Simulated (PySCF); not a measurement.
Bonds broken one at a time in the series Ga SiH3-H. All species are isolated molecules in the gas phase. Strings in code marks are SMILES.

The highest occupied spin orbital from two functionals at the same geometries (r2SCAN-D4/def2-TZVP), both in PySCF: PBE-D3(BJ)/def2-TZVP and r2SCAN-D4/def2-TZVP. 

```json
[
 {"species": "radical fragment (`[SiH3]`)", "r2SCAN-D4/def2-TZVP (eV)": "-5.65"},
 {"species": "radical fragment (`[SiH3][Ga][SiH3]`)", "r2SCAN-D4/def2-TZVP (eV)": "-4.73"},
 {"species": "radical fragment (`[SiH3][GaH]`)", "r2SCAN-D4/def2-TZVP (eV)": "-4.81"},
 {"species": "radical fragment (`[GaH2]`)", "r2SCAN-D4/def2-TZVP (eV)": "-4.96"}
]
```

**Question.** What does PBE-D3(BJ)/def2-TZVP give for each?

**Answer.** 
- radical fragment (`[SiH3]`): -5.30
- radical fragment (`[SiH3][Ga][SiH3]`): -4.41
- radical fragment (`[SiH3][GaH]`): -4.48
- radical fragment (`[GaH2]`): -4.60
Over these rows, drawn at random from the members with no instability flagged (it was tested for open shells, ions and some series alone), PBE minus r2SCAN-D4: mean +0.34 eV, from +0.31 eV to +0.36 eV.
